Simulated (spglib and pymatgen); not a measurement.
```cif
data_Ge4Mn4
_chemical_formula_sum 'Mn4 Ge4'
_space_group_name_H-M_alt 'P213'
_space_group_IT_number 198
_space_group_name_Hall 'P 2ac 2ab 3'
_cell_length_a 4.72500
_cell_length_b 4.72500
_cell_length_c 4.72500
_cell_angle_alpha 90.000
_cell_angle_beta 90.000
_cell_angle_gamma 90.000
loop_
_atom_site_label
_atom_site_type_symbol
_atom_site_symmetry_multiplicity
_atom_site_Wyckoff_symbol
_atom_site_fract_x
_atom_site_fract_y
_atom_site_fract_z
_atom_site_occupancy
Mn1 Mn 4 a 0.86289 0.86289 0.86289 1
Ge1 Ge 4 a 0.15764 0.15764 0.15764 1
```

Q: Describe the stacking of atomic layers parallel to (110) and the surface mesh of an ideal cut.

A: Surface mesh 4.725 Å × 6.682 Å, angle 90.0°, area 31.57 Å². The stacking repeats (up to a lateral shift) every 3.341 Å. Layers (atoms within 0.1 Å grouped), per mesh:

| layer | height (Å) | atoms | gap to next (Å) |
|---|---|---|---|
| 1 | 0.00 | Ge Mn | 0.62 |
| 2 | 0.62 | Ge | 0.44 |
| 3 | 1.05 | Ge | 0.62 |
| 4 | 1.67 | Ge Mn | 0.75 |
| 5 | 2.42 | Mn | 0.16 |
| 6 | 2.59 | Mn | 0.75 |

Structure: Materials Project mp-1078464, relaxed with DFT. Worked out with spglib and pymatgen to 0.01 Å.
